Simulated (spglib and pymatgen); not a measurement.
Space group P4₂/n, origin choice 1 (No. 86); a = b = 10.324 Å, c = 5.153 Å, α = β = γ = 90.00°

```json
[
 {"atom": "Ta", "site": "8g", "symmetry": "1", "x": "0.4122", "y": "0.0940", "z": "0.0164"},
 {"atom": "Ta", "site": "8g", "symmetry": "1", "x": "0.1492", "y": "0.0076", "z": "0.2625"},
 {"atom": "Ta", "site": "8g", "symmetry": "1", "x": "0.7089", "y": "0.1952", "z": "0.0068"},
 {"atom": "As", "site": "8g", "symmetry": "1", "x": "0.2064", "y": "0.0148", "z": "0.7637"}
]
```

Q: Compute the powder pattern for Cu Kα radiation (λ = 1.54184 Å).

A: Simulated powder pattern, Cu Kα, λ = 1.54184 Å (kinematic, ideal powder, no thermal factors, no anomalous dispersion; the 30 strongest lines at most, above 1 %, up to 2θ = 90°):

```tsv
2θ (°)	d (Å)	I/Imax (%)	hkl
32.46	2.758	27	(311)+(131)
35.88	2.503	100	(231)+(321)
36.94	2.433	51	(330)
37.00	2.430	64	(112)
39.02	2.309	38	(240)+(420)
39.03	2.308	16	(401)
39.07	2.305	16	(202)
40.03	2.252	80	(411)+(141)
42.93	2.107	11	(241)+(421)
42.97	2.105	43	(222)
44.76	2.025	21	(510)+(150)
44.81	2.023	15	(132)+(312)
48.29	1.885	5.9	(151)+(511)
57.14	1.612	19	(611)+(161)
62.35	1.489	8.6	(442)
63.12	1.473	19	(233)+(323)
63.74	1.460	20	(550)+(170)
63.78	1.459	14	(352)+(532)
65.20	1.431	18	(602)
65.95	1.416	18	(413)+(143)
67.95	1.379	7.7	(641)+(461)
68.64	1.367	8.8	(271)+(721)
72.03	1.311	8.4	(371)+(731)
73.51	1.288	11	(004)
74.73	1.270	21	(552)+(172)
79.37	1.207	7.2	(163)+(613)
81.88	1.176	11	(831)+(381)
83.84	1.154	6.8	(802)
85.24	1.139	9.1	(334)
86.52	1.125	7.5	(244)+(424)
```

The structure is the DFT-relaxed one (GGA, GGA+U or r2SCAN) of Materials Project entry mp-1198134. (spglib and pymatgen; tolerance 0.01 Å.)
